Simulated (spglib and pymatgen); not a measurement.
Nd2MgGe2 in P4/mbm

Space group P4/mbm (No. 127); a = 7.461 Å, b = 7.461 Å, c = 4.389 Å, α = 90.00°, β = 90.00°, γ = 90.00°

```csv
atom,site,symmetry,x,y,z
Nd,4h,m.2m,0.1790,0.3210,0.5000
Mg,2a,4/m..,0.0000,0.0000,0.0000
Ge,4g,m.2m,0.3801,0.1199,0.0000
```

Q: Generate every atomic position in the conventional cell.

A: 10 atoms, in fractional coordinates:

```csv
atom,x,y,z
Nd,0.1790,0.3210,0.5000
Nd,0.3210,0.8210,0.5000
Nd,0.6790,0.1790,0.5000
Nd,0.8210,0.6790,0.5000
Mg,0.0000,0.0000,0.0000
Mg,0.5000,0.5000,0.0000
Ge,0.1199,0.6199,0.0000
Ge,0.3801,0.1199,0.0000
Ge,0.6199,0.8801,0.0000
Ge,0.8801,0.3801,0.0000
```

Coordinates from mp-977548 of the Materials Project (computed, not measured). Analysis: spglib and pymatgen, 0.01 Å.
